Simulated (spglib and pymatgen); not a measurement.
Space group Fd-3m, origin choice 1 (No. 227); a = b = c = 12.1572 Å, α = β = γ = 90.00°

```tsv
atom	site	symmetry	x	y	z
Zr	16c	.-3m	0.1250	0.1250	0.1250
Zr	48f	2.mm	0.0000	0.0000	0.3118
Fe	32e	.3m	0.3438	0.3438	0.3438
```

### Question
How many optical modes are there at Γ, of which symmetry, and which show in IR and Raman spectra?

### Answer
Point group m-3m, 24 atoms in the primitive cell, 72 modes. Γ = 2A1g + 2Eg + 3T1g + 5T2g + 3A2u + 3Eu + 7T1u + 4T2u. Acoustic: T1u. IR active: 6T1u. Raman active: 2A1g + 2Eg + 5T2g. Silent: 3T1g + 3A2u + 3Eu + 4T2u. (Labels as in phonopy's character tables, standard setting.)

The structure is the DFT-relaxed one (GGA, GGA+U or r2SCAN) of Materials Project entry mp-17682. By spglib and pymatgen, symprec 0.01 Å.
